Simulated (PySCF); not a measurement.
Gas-phase reaction: In(CH3)3.NH3 + 2 C4H2 = InCH3 + HCN + 3 C3H4 (cyclic)

Method: PySCF energies plus ideal-gas RRHO corrections (1 bar). † marks an energy on the PBE0/def2-TZVP geometry and frequencies; other levels use their own. All species are closed-shell singlets. In: scalar-relativistic def2 core potential, no spin-orbit coupling. Adducts (In(CH3)3.NH3) have no counterpoise correction, and HF, PBE, BLYP, B3LYP and PBE0 lack dispersion. In(CH3)3.NH3, InCH3: computed as isolated molecules; such fragments, hydroxides, amides, oligomers or adducts are transient or little studied in the gas. The harmonic model lacks anharmonicity and excited electronic states, which grow with temperature; levels with a mode under 35 cm⁻¹ are left out. Soft modes under 120 cm⁻¹ make the harmonic entropy rough for In(CH3)3.NH3.

```
level               ΔE electronic, kJ  ΔH°(298 K), kJ  ΔS°(298 K), J/K  ΔG°(1800 K), kJ
------------------  -----------------  --------------  ---------------  ---------------
BLYP/def2-TZVP†                   230             223              237             -108
HF/def2-TZVP†                     199             192              237             -139
PBE/def2-TZVP†                    205             197              237             -133
PBE0/def2-SVP†                    159             152              237             -179
PBE0/def2-TZVP                    193             186              237             -145
r2SCAN/def2-TZVP†                 246             239              237              -92
ωB97X-V/def2-TZVP†                195             188              237             -143
```
ΔH° is lowest at PBE0/def2-SVP† and highest at r2SCAN/def2-TZVP†. No reference value is set beside these.
